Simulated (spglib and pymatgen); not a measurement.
## NaEr(MoO4)2 in I-4

Space group I-4 (No. 82); a = b = 5.228 Å, c = 11.351 Å, α = β = γ = 90.00°

| atom | site | symmetry | x | y | z |
|---|---|---|---|---|---|
| Na | 2a | -4.. | 0.0000 | 0.0000 | 0.0000 |
| Er | 2c | -4.. | 0.0000 | 0.5000 | 0.2500 |
| Mo | 2b | -4.. | 0.0000 | 0.0000 | 0.5000 |
| Mo | 2d | -4.. | 0.5000 | 0.0000 | 0.2500 |
| O | 8g | 1 | 0.2544 | 0.3540 | 0.0900 |
| O | 8g | 1 | 0.3362 | 0.2472 | 0.3316 |

All Mo atoms are moved by 0.15 Å along [010], the rest is kept.

Problem. Which space group has the crystal after this change?

Solution. Triclinic, point group 1 (order 1, from 4), Pearson symbol aP12. Sites in one of the equivalent settings:

Space group P1 (No. 1); a = 5.2280 Å, b = 5.2280 Å, c = 6.7734 Å, α = 112.70°, β = 112.70°, γ = 90.00°

```
atom  site  symmetry       x       y       z
----  ----  --------  ------  ------  ------
Na      1a         1  0.0000  0.0000  0.0000
Er      1a         1  0.2500  0.7500  0.5000
Mo      1a         1  0.5000  0.4713  0.0000
Mo      1a         1  0.7500  0.2213  0.5000
O       1a         1  0.8356  0.7360  0.1800
O       1a         1  0.5560  0.1644  0.8200
O       1a         1  0.3444  0.4440  0.1800
O       1a         1  0.2640  0.6556  0.8200
O       1a         1  0.9955  0.0844  0.6633
O       1a         1  0.4211  0.0045  0.3367
O       1a         1  0.6678  0.5789  0.6633
O       1a         1  0.9156  0.3322  0.3367
```

Structure: Materials Project mp-1221047, relaxed with DFT. Worked out with spglib and pymatgen to 0.01 Å.
